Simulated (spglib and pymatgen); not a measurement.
Space group P6₃/mcm (No. 193); a = b = 9.366 Å, c = 6.513 Å, α = β = 90.00°, γ = 120.00°

```tsv
atom	site	symmetry	x	y	z
Sm	4d	3.2	0.3333	0.6667	0.0000
Sm	6g	m2m	0.2474	0.2474	0.2500
Bi	6g	m2m	0.6131	0.6131	0.2500
```

All Sm atoms are moved by 0.15 Å along [100], the rest is kept.

**Question.** Which space group has the crystal after this change?

**Answer.** Orthorhombic, point group mm2 (order 4, from 24), Pearson symbol oS32. Geometry alone; nothing is said of energy. Sites in one of the equivalent settings:

Space group Amm2 (No. 38); a = 6.513 Å, b = 16.222 Å, c = 9.366 Å, α = 90.00°, β = 90.00°, γ = 90.00°

| atom | site | symmetry | x | y | z |
|---|---|---|---|---|---|
| Sm | 8f | 1 | 0.2500 | 0.3333 | 0.0160 |
| Sm | 4d | m.. | 0.0000 | 0.3763 | 0.3923 |
| Sm | 4e | m.. | 0.5000 | 0.1237 | 0.1397 |
| Sm | 2a | mm2 | 0.0000 | 0.0000 | 0.2634 |
| Sm | 2b | mm2 | 0.5000 | 0.5000 | 0.2686 |
| Bi | 4d | m.. | 0.0000 | 0.1935 | 0.1935 |
| Bi | 4e | m.. | 0.5000 | 0.3065 | 0.3065 |
| Bi | 2a | mm2 | 0.0000 | 0.0000 | 0.6131 |
| Bi | 2b | mm2 | 0.5000 | 0.5000 | 0.8869 |

Structure: Materials Project mp-1188575, relaxed with DFT. Analysis: spglib and pymatgen, 0.01 Å.
